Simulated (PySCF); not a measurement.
Gas-phase reaction: 3 H₃SiNH₂ + 2 N = 2 SiH₂(NH₂)₂ + H₂SiNH

Energies from PySCF, thermal terms from the rigid-rotor harmonic-oscillator model, ideal gas at 1 bar. † marks an energy on the PBE0/def2-TZVP geometry and frequencies; other levels use their own. MP2 freezes the core. 6-31G* has spherical d functions here. Open shells (unrestricted): N (multiplicity 4); the rest are closed-shell singlets. B3LYP is the form with VWN-RPA correlation. H₃SiNH₂, SiH₂(NH₂)₂, H₂SiNH: computed as isolated molecules; such fragments, hydroxides, amides, oligomers or adducts are transient or little studied in the gas. MP2 isn't extrapolated to the basis-set limit.

B3LYP/6-31G* gives ΔH°(298 K) = -866 kJ.

**Question.** What do PBE0/def2-SVP†, M06-2X/def2-TZVP†, MP2/def2-TZVPP† give?

**Answer.** PBE0/def2-SVP†: -902 kJ; M06-2X/def2-TZVP†: -933 kJ; MP2/def2-TZVPP†: -935 kJ. For scale, ΔH°(298 K) is -866 kJ at this level, -940 kJ at ωB97M-V/def2-TZVP†, and runs from -1647 to -302 kJ over the 20 levels computed († marks an energy on the PBE0/def2-TZVP geometry).
